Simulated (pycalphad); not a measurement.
**Freezing of Cu-Y alloys with rising Y**

Source of the numbers: pycalphad with the COST 507 light-alloy database (1999); pressure 1 atm. The data set is of 1999 and partly superseded. Phase fractions are per mole of atoms.

Scheil-Gulliver runs (no diffusion in the solid, steps of 4 K) beside full equilibrium.

```
alloy            liquidus (K)  Scheil, half solid (K)  Scheil, 80 % solid (K)  Scheil, invariant end (K)  liquid left at that end  equilibrium solidus (K)
---------------  ------------  ----------------------  ----------------------  -------------------------  -----------------------  -----------------------
Cu-3.62Y (at.%)          1302                    1217    at the invariant end                       1153                     0.38                     1153
Cu-5.44Y (at.%)          1262    at the invariant end    at the invariant end                       1153                     0.58                     1153
Cu-7.25Y (at.%)          1217    at the invariant end    at the invariant end                       1153                     0.77                     1153
```
